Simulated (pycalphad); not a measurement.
**Effect of Cu content in Al-Cu-Li**

Source of the numbers: pycalphad with the COST 507 light-alloy database (1999); pressure 1 atm. The database dates from 1999; later assessments differ in places, in temperatures and in the compounds included. Phase fractions are per mole of atoms.

| alloy | liquidus (K) | first solid | solidus (K) | phases at 520 K |
|---|---|---|---|---|
| Al-0.35Cu-7.59Li (at.%) | 927 | fcc | 881 | fcc 0.89, ALLI 0.08, ALCULI_T2 0.03 |
| Al-0.53Cu-7.59Li (at.%) | ? | fcc | ? | ? |
| Al-0.7Cu-7.59Li (at.%) | 925 | fcc | 849 | fcc 0.88, ALCULI_T2 0.06, ALLI 0.06 |
| Al-1.05Cu-7.59Li (at.%) | 923 | fcc | 826 | fcc 0.87, ALCULI_T2 0.10, ALLI 0.04 |
| Al-2.8Cu-7.59Li (at.%) | 912 | fcc | 814 | fcc 0.79, ALCULI_T2 0.17, ALCULI_T1 0.04 |

What belongs in the gaps?


- Al-0.53Cu-7.59Li (at.%), liquidus (K): 926
- Al-0.53Cu-7.59Li (at.%), solidus (K): 864
- Al-0.53Cu-7.59Li (at.%), phases at 520 K: fcc 0.88, ALLI 0.07, ALCULI_T2 0.05

Database names, with the compositions (at.%) that they take in these runs: ALCULI_T2: Al 57 Li 32 Cu 11; ALLI: Al 53 Li 47; ALCULI_T1: Al 50 Cu 25 Li 25.
